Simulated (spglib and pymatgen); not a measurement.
```
MoPt
1.0
    4.47661     0.00000     0.00000
    0.00000     2.73373     0.00000
    0.00000     0.00000     4.95840
Mo Pt
2 2
Direct
  0.25000   0.00000   0.16175
  0.75000   0.00000   0.83825
  0.25000   0.50000   0.66273
  0.75000   0.50000   0.33727
```

**Question.** Compute the reciprocal basis b1, b2, b3 (a_i·b_j = 2π δ_ij).

**Answer.** rows in 1/Å:
```
1.4036  0.0000  0.0000
0.0000  2.2984  0.0000
0.0000  0.0000  1.2672
```

Zone volume 4.088 Å⁻³.

**Question.** Reduce the Γ-centred 6×8×6 Monkhorst–Pack mesh by symmetry and time reversal: how many points are left?

**Answer.** 80 of 288.

Structure: Materials Project mp-999502, relaxed with DFT. By spglib and pymatgen, symprec 0.01 Å.
